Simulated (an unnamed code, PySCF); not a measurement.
Dissociation curve of SMILES CC. The C1–H8 bond (C1 also carries C, H, H; H8 carries nothing else) is varied alone, starting from the PBE0/def2-TZVP optimised geometry.

Computed with: RKS-B3LYP/6-31G* = restricted B3LYP/6-31G*, spherical d in PySCF; UCCSD(T) = CCSD(T) on UHF/cc-pVTZ, frozen core (unnamed code); MRCISD+Q = FIC MRCISD+Q on CASSCF(2,2)/cc-pVTZ, frozen core in the unnamed code.

Energies relative to the lowest point of each curve near equilibrium, in mEh:

| R / Å | RKS-B3LYP/6-31G* | UCCSD(T) |
|---|---|---|
| 0.82 | 83.7 | 79.8 |
| 0.88 | 44.6 | 42.2 |
| 0.99 | 8.5 | 7.7 |
| 1.06 | 0.8 | 0.7 |
| 1.09 | 0.0 | 0.0 |
| 1.25 | 10.7 | 11.2 |
| 1.35 | 24.5 | 25.2 |
| 1.47 | 44.0 | 44.7 |
| 1.64 | 72.7 | 72.8 |
| 1.96 | 121.9 | 120.0 |
| 2.40 | 173.4 | 162.9 |
| 3.27 | 231.1 | 181.2 |

**Question.** Predict the corresponding MRCISD+Q column.

**Answer.** 0.82: 79.5; 0.88: 42.0; 0.99: 7.6; 1.06: 0.6; 1.09: 0.0; 1.25: 11.3; 1.35: 25.4; 1.47: 44.8; 1.64: 72.9; 1.96: 117.8; 2.40: 156.4; 3.27: 178.9 (mEh).

The restricted form behind RKS-B3LYP/6-31G* keeps the bonding electrons paired and can't separate into open-shell fragments. The unrestricted determinant behind UCCSD(T) is spin-contaminated at 1.80 to 3.79 Å (<S²> up to 1.0, against 0.00 for a pure singlet).
